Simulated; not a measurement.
# KNbTe3 (built on the sites of a database entry of KNbO3): relaxing the cell for a phonon run

Aim: bring KNbTe3 (built on the sites of a database entry of KNbO3) to small forces and stress, as phonons need.

Program: an electronic-structure code. Level of theory: DFT PBEsol, scalar-relativistic, plane waves, PAW. Results are calculated unless marked as measured.

The structure was built from a prototype and need not be the compound's stable phase.

## Step 1: Set-up

Symmetry: P4mm, No. 99, tetragonal system. Conventional cell: a = 4.464 Å, b = 4.464 Å, c = 4.539 Å, α = 90.00°, β = 90.00°, γ = 90.00°. K has 12 Te at 3.11 to 3.26 Å nearest. Nearest to Nb lie 6 Te at 2.07 to 2.47 Å. Nearest to Te lie 2 Nb at 2.07 to 2.47 Å and 4 K at 3.16 Å and 4 Te at 3.17 Å. Nearest to Te lie 2 Nb at 2.24 Å and 4 K at 3.11 to 3.26 Å and 6 Te at 3.16 to 3.17 Å. Farther neighbours and most contacts between anions are not listed.

As a file:

```cif
data_structure
_symmetry_space_group_name_H-M 'P 1'
_symmetry_Int_Tables_number 1
_cell_length_a 4.4640
_cell_length_b 4.4640
_cell_length_c 4.5388
_cell_angle_alpha 90.000
_cell_angle_beta 90.000
_cell_angle_gamma 90.000
_cell_volume 90.45
loop_
_atom_site_label
_atom_site_type_symbol
_atom_site_fract_x
_atom_site_fract_y
_atom_site_fract_z
_atom_site_occupancy
K1 K 0.00000 0.00000 0.01800 1
Nb2 Nb 0.50000 0.50000 0.50000 1
Te3 Te 0.50000 0.50000 0.04400 1
Te4 Te 0.50000 0.00000 0.54000 1
Te5 Te 0.00000 0.50000 0.54000 1
```

## Step 2: A coarse first look

First a cheap look: the gap decides the mesh and the occupations, the pressure tells how far the cell has to move.

Contents of input.yaml:

```yaml
crystal:
  lattice:
    - [4.46398, 0.0, 0.0]
    - [0.0, 4.46398, 0.0]
    - [0.0, 0.0, 4.53883]
  atoms:
    - { symbol: K, position: [0.0, 0.0, 0.018] }
    - { symbol: Nb, position: [0.5, 0.5, 0.5] }
    - { symbol: Te, position: [0.5, 0.5, 0.044] }
    - { symbol: Te, position: [0.5, 0.0, 0.54] }
    - { symbol: Te, position: [0.0, 0.5, 0.54] }
kpoints:
  mp_grid: { grid: [4, 4, 4] }
hamiltonian:
  xc: pbesol
scf:
  occupations: { method: gaussian, width: 0.1 }
output:
  forces: true
  stress: true
  eigenvalues: true
```

Started as:

```bash
> dft run input.yaml --threads 8 --pin off --max-ram 14336MiB --backend cpu --events-out ev --progress --plain --runs-dir out
```

Numbers of over 12 decimals in the logs are rounded to 6 here.

The log of the run:

```text
Engine: dft, aarch64-unknown-linux-gnu
Pseudopotentials: kind: paw
Pseudopotential: K, paw, valence charge 9, recommended cutoff 420 eV (normal), K.paw
Pseudopotential: Nb, paw, valence charge 13, recommended cutoff 420 eV (normal), Nb.paw
Pseudopotential: Te, paw, valence charge 16, recommended cutoff 420 eV (normal), Te.paw
Functional definition: PBEsol
  exchange = pbesol_x
[...]
k-point 0: bands = [... 31 lower, 15.4366, 16.0360, 16.5919, 16.5919, 18.7619, 19.2904, 20.0356, 20.2902, ... 3 higher]
  k-point 1: bands = [... 31 lower, 14.9642, 15.4954, 16.5724, 17.9353, 17.9353, 20.3288, 20.3724, 20.3724, ... 3 higher]
  k-point 2: bands = [... 31 lower, 14.2591, 14.8976, 15.5576, 18.8590, 18.8590, 20.5405, 20.5405, 21.1989, ... 3 higher]
  k-point 17: bands = [... 31 lower, 12.1543, 19.0103, 19.2875, 19.2875, 19.8782, 19.8912, 19.8912, 20.2560, ... 3 higher]
[key lines of the parts left out:]
SCF converged after 8 iterations
Free energy (F): -26702.827342 eV
Fermi energy:    18.411683 eV
P = ⅓ Tr σ = 105.9893 GPa (1059.893 kbar)
```

Wall time 1.7 s (8 threads of Arm Neoverse N1, shared host); peak memory 0.5 GiB; 11 s of CPU time.

This step gave:

```yaml
pressure: 106.0 GPa
volume_per_atom: 18.09 Å³
gap_on_the_k_mesh: 0 eV
```

The coarse mesh shows no gap and a pressure of 106.0 GPa.

## Step 3: Rough relaxation

A rough relaxation comes first, because large forces or stress need no tight tolerances yet.

Changes to input.yaml since step 2:

```diff
@@ -21 +21,6 @@
   eigenvalues: true
+relax:
+  adjacent_minimum: "off"
+  f_tol: 0.05
+  max_steps: 80
+  cell: { stress_tol: 0.5 }
```

The log of the run:

```text
[...]
Crystal: 5 atoms, lattice volume = 90.446 Å³
Basis set: ecut = 420 eV, 1783 PW (Γ), exchange–correlation on 60×60×64 points (8 copies of the dense FFT grid, shifted against one another)
Bands: 42, of which v1, the nominal top of the filled ones, is band 35 counted from 1 (34 counted from 0)
Symmetry: 8 space group operations
[...]
k-points: 18 of 64 (time reversal used)
[...]
cell:  # Å, volume = 161.8969 Å³
    - [5.374205, 0, 2.7960522233491704e-16]
    - [0, 5.374205, 0]
    - [2.8429351638904994e-16, 0, 5.605443]
  atoms:
    - { symbol: K, position: [-6.4069548077477876e-18, 0, -0.014433] }
    - { symbol: Nb, position: [0.500000, 0.5, 0.601655] }
    - { symbol: Te, position: [0.5, 0.5, 0.056202] }
    - { symbol: Te, position: [0.5, 0, 0.499288] }
    - { symbol: Te, position: [-8.04251365966524e-18, 0.5, 0.499288] }
[key lines of the parts left out:]
SCF converged after 4 iterations
Free energy (F): -26717.906492 eV
Fermi energy:    8.326326 eV
P = ⅓ Tr σ = 0.2750 GPa (2.750 kbar)
```

Run time: 30 s. Hardware: 8 threads; peak memory 0.72 GiB; 3.5 min of CPU time.

The steps of the relaxation:

| step | energy less that of the first step (eV) | largest force component (eV/Å) | pressure (GPa) | volume (Å³) |
| --- | --- | --- | --- | --- |
| 1 | 0.0000 | 14.1023 | 105.99 | 90.45 |
| 2 | -7.7721 | 2.9814 | 58.45 | 104.32 |
| 3 | -11.6434 | 2.0160 | 32.32 | 118.32 |
| 4 | -13.9137 | 0.8484 | 13.81 | 134.08 |
| 5 | -14.6863 | 0.2000 | 1.57 | 149.49 |
| 6 | -14.6987 | 0.1982 | -0.04 | 151.85 |
| 7 | -14.7034 | 0.1684 | 0.22 | 151.53 |
| 8 | -14.7137 | 0.1024 | -0.09 | 152.49 |
| 9 | -14.7155 | 0.0908 | -0.07 | 152.45 |
| 10 | -14.7175 | 0.0252 | -0.05 | 152.37 |
| 11* | -14.9891 | 0.0296 | 3.10 | 152.37 |
| 12 | -15.0533 | 0.1865 | 1.00 | 158.31 |
| 13 | -15.0781 | 0.0444 | 0.28 | 161.90 |
| 14* | -15.0791 | 0.0442 | 0.27 | 161.90 |

Relaxation steps marked * repeat the geometry before them on a plane-wave basis chosen anew for their cell, so energy and pressure can jump there.

Forces are held to the 8 operations that the run works with; a distortion that breaks them can't arise in this run.

| cell as run | before | after | change |
| --- | --- | --- | --- |
| a (Å) | 4.464 | 5.374 | +20.4 % |
| b (Å) | 4.464 | 5.374 | +20.4 % |
| c (Å) | 4.539 | 5.605 | +23.5 % |
| volume (Å³/atom) | 18.09 | 32.38 | +79.0 % |

The atoms that moved most (Å, as changes of fractional coordinates times the final cell):

| atom | dx | dy | dz | length |
| --- | --- | --- | --- | --- |
| Nb2 | 0.000 | 0.000 | 0.570 | 0.570 |
| Te4 | 0.000 | 0.000 | -0.228 | 0.228 |
| Te5 | 0.000 | 0.000 | -0.228 | 0.228 |
| K1 | 0.000 | 0.000 | -0.182 | 0.182 |
| Te3 | 0.000 | 0.000 | 0.068 | 0.068 |

Final coordinates:

```xyz
5
Lattice="5.3742 0.0000 0.0000 0.0000 5.3742 0.0000 0.0000 0.0000 5.6054" Properties=species:S:1:pos:R:3 pbc="T T T"
K     0.0000    0.0000   -0.0809
Nb    2.6871    2.6871    3.3725
Te    2.6871    2.6871    0.3150
Te    2.6871    0.0000    2.7987
Te    0.0000    2.6871    2.7987
```

This step gave:

```yaml
pressure: 0.2750 GPa
volume_per_atom: 32.38 Å³
```

In this step the volume went from 18.09 to 32.38 Å³/atom.

## Step 4: Bringing the structure to rest

Harmonic phonons are second derivatives at a point where the forces vanish, and they are wanted at zero stress, so atoms and cell are relaxed first.

Contents of input.yaml:

```yaml
crystal:
  lattice:
    - [5.3742052115, 0.0, 0.0]
    - [0.0, 5.3742052115, 0.0]
    - [0.0, 0.0, 5.6054430037]
  atoms:
    - { symbol: K, position: [0.0, 0.0, -0.0144325955] }
    - { symbol: Nb, position: [0.5, 0.5, 0.6016549489] }
    - { symbol: Te, position: [0.5, 0.5, 0.0562015367] }
    - { symbol: Te, position: [0.5, 0.0, 0.4992880549] }
    - { symbol: Te, position: [0.0, 0.5, 0.4992880549] }
kpoints:
  mp_grid: { grid: [8, 8, 6] }
hamiltonian:
  xc: pbesol
scf:
  occupations: { method: gaussian, width: 0.1 }
output:
  forces: true
  stress: true
  eigenvalues: true
  write_density: true
  write_potential: true
  elf: true
  volumetric_format: npy
relax:
  adjacent_minimum: "off"
  f_tol: 0.005
  max_steps: 80
  cell: { stress_tol: 0.05 }
```

The log of the run:

```text
[...]
Crystal: 5 atoms, lattice volume = 161.897 Å³
Basis set: ecut = 420 eV, 3131 PW (Γ), exchange–correlation on 72×72×80 points (8 copies of the dense FFT grid, shifted against one another)
Bands: 42, of which v1, the nominal top of the filled ones, is band 35 counted from 1 (34 counted from 0)
Symmetry: 8 space group operations
[...]
k-points: 60 of 384 (time reversal used)
[...]
SCF iter   1: F=—  HF=-26717.868659 eV  |F-HF|=—  |Δ(HF+E_count)|=         —  Δρ=4.07e-3  dr2=6.64e-2  ethr=1.77e-3  ⟨swp⟩=7.5  Hψ=10293  notcnv=0
[...]
SCF iter   6: F=-26717.857123 eV  HF=-26717.857123 eV  |F-HF|=6.69e-9  |Δ(HF+E_count)|=   1.06e-6  Δρ=7.31e-6  dr2=7.15e-8  ethr=1.43e-10  ⟨swp⟩=14.8  Hψ=22022  notcnv=0
SCF 1 converged in 6 iterations: F = -26717.857123 eV  dr2 = 7.15e-8
[...]
relax step   1: F+E_penalty+E_count = -26717.85712349 eV  Δ(F+E_penalty+E_count) = +0.000e0 eV  max|allowed force component| = 2.242e-1 eV/Å  Δτ_max = 0.0000 Å  P = +0.223 GPa  Ω = 161.897 Å³  (6 SCF iters, dr2 threshold 1.00e-7 eV, accepted)
Crystal: 5 atoms, lattice volume = 162.419 Å³
[...]
SCF iter   5: F=-26717.867490 eV  HF=-26717.867490 eV  |F-HF|=1.47e-7  |Δ(HF+E_count)|=   8.99e-7  Δρ=1.46e-5  dr2=1.96e-7  ethr=7.14e-10  ⟨swp⟩=13.3  Hψ=20744  notcnv=0
[...]
SCF 2 converged in 5 iterations: F = -26717.867490 eV  dr2 = 1.96e-7
relax step   2: F+E_penalty+E_count = -26717.86749022 eV  Δ(F+E_penalty+E_count) = -1.037e-2 eV  max|allowed force component| = 1.930e-1 eV/Å  Δτ_max = 0.0431 Å  P = -0.098 GPa  Ω = 162.419 Å³  energy of the carried Pulay correction = -6.035e-5 eV  (5 SCF iters, dr2 threshold 5.00e-7 eV, accepted)
Crystal: 5 atoms, lattice volume = 162.254 Å³
Basis set: ecut = 420 eV, 3139 PW (Γ), exchange–correlation on 72×72×80 points (8 copies of the dense FFT grid, shifted against one another)
[...]
SCF iter   6: F=-26717.866653 eV  HF=-26717.866653 eV  |F-HF|=1.59e-8  |Δ(HF+E_count)|=   2.62e-7  Δρ=7.47e-6  dr2=9.50e-8  ethr=7.14e-10  ⟨swp⟩=13.0  Hψ=19921  notcnv=0
SCF 3 converged in 6 iterations: F = -26717.866653 eV  dr2 = 9.50e-8
relax step   3: F+E_penalty+E_count = -26717.86665266 eV  Δ(F+E_penalty+E_count) = +8.376e-4 eV  max|allowed force component| = 3.370e-1 eV/Å  Δτ_max = 0.0687 Å  P = +0.026 GPa  Ω = 162.254 Å³  energy of the carried Pulay correction = -4.127e-5 eV  (6 SCF iters, dr2 threshold 5.00e-7 eV, rejected (line search))
[...]
relax step   4: F+E_penalty+E_count = -26717.87139041 eV  Δ(F+E_penalty+E_count) = -3.900e-3 eV  max|allowed force component| = 3.926e-2 eV/Å  Δτ_max = 0.0334 Å  P = -0.008 GPa  Ω = 162.144 Å³  energy of the carried Pulay correction = -2.864e-5 eV  (9 SCF iters, accepted)
[...]
relax step   5: F+E_penalty+E_count = -26717.87198242 eV  Δ(F+E_penalty+E_count) = -5.920e-4 eV  max|allowed force component| = 3.397e-2 eV/Å  Δτ_max = 0.0120 Å  P = -0.003 GPa  Ω = 162.391 Å³  energy of the carried Pulay correction = -5.708e-5 eV  (5 SCF iters, dr2 threshold 9.63e-8 eV, accepted)
[...]
relax step   6: F+E_penalty+E_count = -26717.87241913 eV  Δ(F+E_penalty+E_count) = -4.367e-4 eV  max|allowed force component| = 2.673e-2 eV/Å  Δτ_max = 0.0131 Å  P = +0.002 GPa  Ω = 162.534 Å³  energy of the carried Pulay correction = -7.357e-5 eV  (5 SCF iters, dr2 threshold 7.21e-8 eV, accepted)
[...]
relax step   7: F+E_penalty+E_count = -26717.87260942 eV  Δ(F+E_penalty+E_count) = -1.903e-4 eV  max|allowed force component| = 1.150e-2 eV/Å  Δτ_max = 0.0118 Å  P = -0.005 GPa  Ω = 162.905 Å³  energy of the carried Pulay correction = -1.164e-4 eV  (5 SCF iters, dr2 threshold 4.47e-8 eV, accepted)
[...]
relax step   8: F+E_penalty+E_count = -26717.87264575 eV  Δ(F+E_penalty+E_count) = -3.634e-5 eV  max|allowed force component| = 9.532e-3 eV/Å  Δτ_max = 0.0021 Å  P = +0.004 GPa  Ω = 162.896 Å³  energy of the carried Pulay correction = -1.154e-4 eV  (5 SCF iters, dr2 threshold 8.27e-9 eV, accepted)
[...]
relax step   9: F+E_penalty+E_count = -26717.87265037 eV  Δ(F+E_penalty+E_count) = -4.622e-6 eV  max|allowed force component| = 6.132e-4 eV/Å  Δτ_max = 0.0023 Å  P = +0.005 GPa  Ω = 162.949 Å³  energy of the carried Pulay correction = -1.214e-4 eV  (5 SCF iters, dr2 threshold 5.68e-9 eV, accepted)
[...]
SCF iter   1: F=—  HF=-26717.872525 eV  |F-HF|=—  |Δ(HF+E_count)|=         —  Δρ=1.46e-4  dr2=7.86e-7  ethr=5.73e-7  ⟨swp⟩=3.7  Hψ=16249  notcnv=0
eigensolver tolerance schedule: the retry pair's looser diagonalisation over-reported the residual by 509.81 of it (diagonalisation noise at 0.10 of the residual, at the tolerance the schedule requests for it); recorded, not acted on — ethr = c·dr2/N_el stays at c = 1.0e-1
SCF iter   2: F=—  HF=-26717.872763 eV  |F-HF|=—  |Δ(HF+E_count)|=   2.38e-4  Δρ=3.69e-6  dr2=4.13e-8  ethr=1.12e-9  ⟨swp⟩=2.9  Hψ=4969  notcnv=0
[...]
SCF iter   6: F=-26717.872763 eV  HF=-26717.872763 eV  |F-HF|=7.28e-12  |Δ(HF+E_count)|=  7.28e-12  Δρ=4.13e-8  dr2=4.89e-12  ethr=1.00e-12  ⟨swp⟩=8.9  Hψ=13879  notcnv=0
SCF 10 converged in 6 iterations: F = -26717.872763 eV  dr2 = 4.89e-12
relax step  10: F+E_penalty+E_count = -26717.87276301 eV  Δ(F+E_penalty+E_count) = -1.126e-4 eV  max|allowed force component| = 6.196e-4 eV/Å  Δτ_max = 0.0000 Å  P = +0.005 GPa  Ω = 162.949 Å³  stress off target by 5.52e-3 GPa  SCF on the basis re-selected at this cell (its energy is not comparable with the rows above)  (6 SCF iters)
[...]
SCF converged after 6 iterations
Free energy (F): -26717.872763 eV
[...]
Internal energy: -26717.861582 eV  (E = F + TS)
E sigma→0 (E₀):  -26717.867172 eV
Entropy (-TS):   -0.011181 eV (-2.236 meV/atom)
Fermi energy:    8.216875 eV
[...]
--- Forces (eV/Å), atoms counted from 1 ---
  atom   1  K      0.00000000    -0.00000000     0.00061942
  atom   2  Nb     0.00000000     0.00000000     0.00007559
  atom   3  Te     0.00000000     0.00000000    -0.00030675
  atom   4  Te     0.00000000     0.00000000    -0.00019462
  atom   5  Te    -0.00000000    -0.00000000    -0.00019462
  max |Σ_I F_I| component: 9.76e-7 eV/Å
--- Stress (GPa, compression-positive) ---
        0.005517       0.000000       0.000000
        0.000000       0.005517      -0.000000
        0.000000      -0.000000       0.004141
  P = ⅓ Tr σ = 0.0051 GPa (0.051 kbar)
--- Band table (eV; the first three rows and the last of 60) ---
  k-point 0: bands = [... 31 lower, 6.4257, 7.0071, 7.3916, 7.4388, 7.4388, 8.9704, 9.3596, 9.3596, ... 3 higher]
  k-point 1: bands = [... 31 lower, 6.3255, 6.5595, 7.3989, 7.5196, 7.5196, 9.3835, 9.3835, 9.5038, ... 3 higher]
  k-point 2: bands = [... 31 lower, 6.0087, 6.1426, 7.4137, 7.6654, 7.6654, 9.4290, 9.4290, 9.8219, ... 3 higher]
  k-point 59: bands = [... 31 lower, 4.8601, 8.2065, 8.2065, 8.7859, 8.8043, 8.8043, 8.9148, 10.8971, ... 3 higher]
--- Relaxed structure (9 steps of the walk, 8 accepted, 1 SCFs on fresh bases) ---
[...]
cell:  # Å, volume = 162.9487 Å³
    - [5.337618, 0, 0]
    - [0, 5.337618, 0.0]
    - [0, 0.0, 5.719474]
  atoms:
    - { symbol: K, position: [0, 0, -0.026057] }
    - { symbol: Nb, position: [0.5, 0.5, 0.619610] }
    - { symbol: Te, position: [0.5, 0.5, 0.061230] }
    - { symbol: Te, position: [0.5, 0, 0.493609] }
    - { symbol: Te, position: [0, 0.5, 0.493609] }
```

Wall time 1.7 min (8 threads); peak memory 0.91 GiB.

The steps of the relaxation:

| step | energy less that of the first step (eV) | largest force component (eV/Å) | pressure (GPa) | volume (Å³) |
| --- | --- | --- | --- | --- |
| 1 | 0.0000 | 0.2242 | 0.22 | 161.90 |
| 2 | -0.0104 | 0.1930 | -0.10 | 162.42 |
| 3 | -0.0095 | 0.3370 | 0.03 | 162.25 |
| 4 | -0.0143 | 0.0393 | -0.01 | 162.14 |
| 5 | -0.0149 | 0.0340 | 0.00 | 162.39 |
| 6 | -0.0153 | 0.0267 | 0.00 | 162.53 |
| 7 | -0.0155 | 0.0115 | 0.00 | 162.91 |
| 8 | -0.0155 | 0.0095 | 0.00 | 162.90 |
| 9 | -0.0155 | 0.0006 | 0.01 | 162.95 |
| 10* | -0.0156 | 0.0006 | 0.01 | 162.95 |

Relaxation steps marked * repeat the geometry before them on a plane-wave basis chosen anew for their cell, so energy and pressure can jump there. Relaxation step 3 was tried and not accepted.

Forces are held to the 8 operations that the run works with; a distortion that breaks them can't arise in this run.

| conventional cell, symmetrised | before | after | change |
| --- | --- | --- | --- |
| a (Å) | 5.374 | 5.338 | -0.7 % |
| b (Å) | 5.374 | 5.338 | -0.7 % |
| c (Å) | 5.605 | 5.719 | +2.0 % |
| volume (Å³/atom) | 32.38 | 32.59 | +0.6 % |

The atoms that moved most (Å, as changes of fractional coordinates times the final cell):

| atom | dx | dy | dz | length |
| --- | --- | --- | --- | --- |
| Nb2 | 0.000 | 0.000 | 0.103 | 0.103 |
| K1 | 0.000 | 0.000 | -0.066 | 0.066 |
| Te4 | 0.000 | 0.000 | -0.032 | 0.032 |
| Te5 | 0.000 | 0.000 | -0.032 | 0.032 |
| Te3 | 0.000 | 0.000 | 0.029 | 0.029 |

Final coordinates:

```xyz
5
Lattice="5.3376 0.0000 0.0000 0.0000 5.3376 0.0000 0.0000 0.0000 5.7195" Properties=species:S:1:pos:R:3 pbc="T T T"
K     0.0000    0.0000   -0.1490
Nb    2.6688    2.6688    3.5438
Te    2.6688    2.6688    0.3502
Te    2.6688    0.0000    2.8232
Te    0.0000    2.6688    2.8232
```

This step gave:

| Quantity | Value |
| --- | --- |
| pressure | 0.005058 GPa |
| volume per atom | 32.59 Å³ |

Electrostatic potential energy in the ac plane at fractional y = 0.500, with atoms of Nb and Te within 0.2 Å of it. With pseudopotentials it is smooth inside the atoms' cores, unlike the true potential.

Ten even steps from '_' (-57 eV) to '@' (49 eV), each cell a mean:
```
**********====++++==++********
**********++++====++**********
**********++++++++++**********
**********++==----==++********
++++****++==..____::++******++
====++++++--______..==++++====
%%++==++++--______..==++++==##
@@%%==++++==::....--++++==++@@
@@##==++++++======++++++==++@@
**++==++****++++++******++==++
==++++********************++==
************++++++++**********
**********++========++********
********++==++%%##==++********
********++==%%@@@@**==++******
********++==##@@@@++==********
```
Columns run along a (5.3 Å; values clipped at the 3rd and 97th percentile), rows up along c (5.7 Å). Atoms in or near the plane, at fractional coordinates: Nb at (0.50, 0.62), Te at (0.50, 0.06), Te at (0.00, 0.49).

[end of part 1 of 2]

[Logs are printed without paths, hosts, clocks, repeated set-up lines and the standing remarks that a program may print on its own settings, such as how far it seeks lower states.]

[Hosts, paths, dates, database ids (printed as entryN), source tags and the programs' standing remarks are cut or masked in the printed files.]
